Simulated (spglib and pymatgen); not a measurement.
## CsRuF6 in R-3m

Space group R-3m, hexagonal axes (No. 166); a = b = 7.9674 Å, c = 7.9146 Å, α = β = 90.00°, γ = 120.00°

```json
[
 {"atom": "Cs", "site": "3b", "symmetry": "-3m", "x": "0.0000", "y": "0.0000", "z": "0.5000"},
 {"atom": "Ru", "site": "3a", "symmetry": "-3m", "x": "0.0000", "y": "0.0000", "z": "0.0000"},
 {"atom": "F", "site": "18h", "symmetry": ".m", "x": "0.1101", "y": "0.2202", "z": "0.1387"}
]
```

All Cs atoms are moved by 0.15 Å along [010], the rest is kept.

Question: Give the symmetry of the changed crystal and its independent sites.

Answer: Monoclinic, point group 2 (order 2, from 12), Pearson symbol mS16. Sites in one of the equivalent settings:

Space group C2 (No. 5); a = 7.0001 Å, b = 7.9674 Å, c = 5.3028 Å, α = γ = 90.00°, β = 101.25°

| atom | site | symmetry | x | y | z |
|---|---|---|---|---|---|
| Cs | 2b | 2 | 0.5000 | 0.9812 | 0.5000 |
| Ru | 2a | 2 | 0.0000 | 0.0000 | 0.0000 |
| F | 4c | 1 | 0.0836 | 0.8349 | 0.2488 |
| F | 4c | 1 | 0.0836 | 0.1651 | 0.2488 |
| F | 4c | 1 | 0.2512 | 0.5000 | 0.0815 |

The structure is the DFT-relaxed one (GGA, GGA+U or r2SCAN) of Materials Project entry mp-8015. Analysis: spglib and pymatgen, 0.01 Å.
